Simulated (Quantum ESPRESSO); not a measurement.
```yaml
crystal:
  lattice:
    - [0.00000, 4.57862, 4.57862]
    - [4.57862, 0.00000, 4.57862]
    - [4.57862, 4.57862, 0.00000]
  atoms:
    - { symbol: K, position: [0.50000, 0.50000, 0.50000] }
    - { symbol: Cs, position: [0.25000, 0.25000, 0.25000] }
    - { symbol: Cs, position: [0.75000, 0.75000, 0.75000] }
    - { symbol: Ga, position: [0.00000, 0.00000, 0.00000] }
    - { symbol: F, position: [0.21189, 0.78811, 0.78811] }
    - { symbol: F, position: [0.78811, 0.21189, 0.21189] }
    - { symbol: F, position: [0.78811, 0.21189, 0.78811] }
    - { symbol: F, position: [0.21189, 0.78811, 0.21189] }
    - { symbol: F, position: [0.78811, 0.78811, 0.21189] }
    - { symbol: F, position: [0.21189, 0.21189, 0.78811] }
```
The geometry is a computed Materials Project entry, not a measured one. It is Cs2KGaF6 in Fm-3m; whether this form has been observed was not checked. Stability against distortions was not tested.

With PBE (a modified build of Quantum ESPRESSO; gradients by PAW reconstruction on its ground state; JTH PAW datasets, 22.5 Ha):

| quantity | PBE |
|---|---|
| Vzz F (a.u.) | 0.934 |

Cores are frozen. Against all-electron runs on small test molecules, this scheme's |Vzz| missed by −6 to +4 % (−29 % in KF) on F.

Question: What does the LDA, on its own JTH datasets and the same geometry, give?

Answer: 
```tsv
quantity	LDA	LDA − PBE
Vzz F (a.u.)	0.944	+0.010
```

As single numbers, gradients under 0.02 a.u. lie near what cutoff and mesh leave (some 0.003 a.u. in our sweeps).
